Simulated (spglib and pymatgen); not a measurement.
A powder of CsCuCl3 is hexagonal.

Simulated powder pattern, Cu Kα, λ = 1.54184 Å (kinematic, ideal powder, no thermal factors, no anomalous dispersion; the 18 strongest lines at most, above 1 %, up to 2θ = 90°):

| 2θ (°) | I/Imax (%) |
|---|---|
| 13.99 | 11 |
| 20.34 | 55 |
| 24.35 | 65 |
| 29.63 | 14 |
| 31.93 | 100 |
| 32.90 | 25 |
| 40.56 | 13 |
| 41.35 | 39 |
| 42.85 | 14 |
| 48.57 | 27 |
| 49.89 | 28 |
| 54.04 | 20 |
| 54.42 | 9.6 |
| 59.10 | 9.1 |
| 60.47 | 13 |
| 61.06 | 8.9 |
| 82.12 | 10 |
| 83.03 | 12 |

Q: What lattice and cell parameters give these lines?

A: Centring P, a = b = 7.3113 Å, c = 6.0305 Å, α = β = 90.00°, γ = 120.00°. Lines: 13.99° (1 0 -1 0), 20.34° (1 0 -1 1), 24.35° (1 1 -2 0), 29.63° (0002), 31.93° (2 0 -2 1), 32.90° (1 0 -1 2), 40.56° (2 1 -3 1), 41.35° (2 0 -2 2), 42.85° (3 0 -3 0), 48.57° (2 1 -3 2), 49.89° (2 2 -4 0), 54.04° (2 0 -2 3), 54.42° (3 1 -4 1), 59.10° (2 2 -4 2), 60.47° (4 0 -4 1), 61.06° (3 1 -4 2), 82.12° (4 2 -6 1), 83.03° (2 2 -4 4). The structure behind the pattern has space group P6₃mc (No. 186); the lines alone need not fix it.

Coordinates from mp-567366 of the Materials Project (computed, not measured). Analysis: spglib and pymatgen, 0.01 Å.
